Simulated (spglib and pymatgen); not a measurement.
```
EuZn
1.0
    3.74120     0.00000     0.00000
    0.00000     3.74120     0.00000
    0.00000     0.00000     3.74120
Eu Zn
1 1
Direct
  0.00000   0.00000   0.00000
  0.50000   0.50000   0.50000
```

Problem. Give the reciprocal lattice vectors (with 2π) and the volume of the Brillouin zone.

Solution. rows in 1/Å:
```
1.6795  0.0000  0.0000
0.0000  1.6795  0.0000
0.0000  0.0000  1.6795
```

Zone volume 4.737 Å⁻³.

Problem. How many irreducible k-points remain of a Γ-centred 12×12×12 mesh, with time reversal?

Solution. 84 of 1728.

The structure is the DFT-relaxed one (GGA, GGA+U or r2SCAN) of Materials Project entry mp-1261. By spglib and pymatgen, symprec 0.01 Å.
